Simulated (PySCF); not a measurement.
Gas-phase reaction: SbH₃ + 3 HF → SbF₃ + 3 H₂

Computed with PySCF (xtb for GFN2) and rigid-rotor harmonic-oscillator thermochemistry at 1 bar. † marks an energy on the PBE0/def2-TZVP geometry and frequencies; other levels use their own. MP2 freezes the core. All species are closed-shell singlets. B3LYP is the form with VWN-RPA correlation. Sb: scalar-relativistic def2 core potential, no spin-orbit coupling. MP2 isn't extrapolated to the basis-set limit.

PBE0/def2-TZVP gives ΔH°(298 K) = -144 kJ.

### Question
What do MP2/def2-SVP†, GFN2-xTB, B3LYP/def2-TZVP† give?

### Answer
MP2/def2-SVP†: -112 kJ; GFN2-xTB: -326 kJ; B3LYP/def2-TZVP†: -179 kJ. For scale, ΔH°(298 K) is -144 kJ at this level, -171 kJ at ωB97M-V/def2-TZVP†, and runs from -326 to -90 kJ over the 18 levels computed († marks an energy on the PBE0/def2-TZVP geometry).
